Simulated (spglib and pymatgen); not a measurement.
This cell was written in a non-standard basis with a shifted origin.

```cif
data_Br6Sm2
_chemical_formula_sum 'Br6 Sm2'
_space_group_name_H-M_alt 'P 1'
_space_group_IT_number 1
_cell_length_a 16.05613
_cell_length_b 11.47673
_cell_length_c 6.89204
_cell_angle_alpha 53.093
_cell_angle_beta 38.342
_cell_angle_gamma 21.872
loop_
_space_group_symop_operation_xyz
  'x, y, z'
loop_
_atom_site_label
_atom_site_type_symbol
_atom_site_fract_x
_atom_site_fract_y
_atom_site_fract_z
_atom_site_occupancy
Br1 Br 0.30620 0.18451 0.29266 1
Br2 Br 0.74483 0.06244 0.41473 1
Br3 Br 0.00782 0.61601 0.86116 1
Br4 Br 0.56919 0.73808 0.73909 1
Br5 Br 0.30620 0.81763 0.65954 1
Br6 Br 0.00782 0.98289 0.49428 1
Sm1 Sm 0.39944 0.40783 0.06934 1
Sm2 Sm 0.91458 0.39269 0.08448 1
```

Q: What is the symmetry of this crystal? Give space group, standard cell and sites.

A: Orthorhombic, point group mmm, Pearson symbol oS16; the primitive cell holds 8 atoms. Sites, in one of the equivalent choices of origin:

Space group Cmcm (No. 63); a = 4.052 Å, b = 13.175 Å, c = 9.177 Å, α = 90.00°, β = 90.00°, γ = 90.00°

```csv
atom,site,symmetry,x,y,z
Sm,4c,m2m,0.0000,0.2424,0.2500
Br,8f,m..,0.0000,0.1492,0.5666
Br,4c,m2m,0.0000,0.5878,0.2500
```

Coordinates from mp-27976 of the Materials Project (computed, not measured). Worked out with spglib and pymatgen to 0.01 Å.
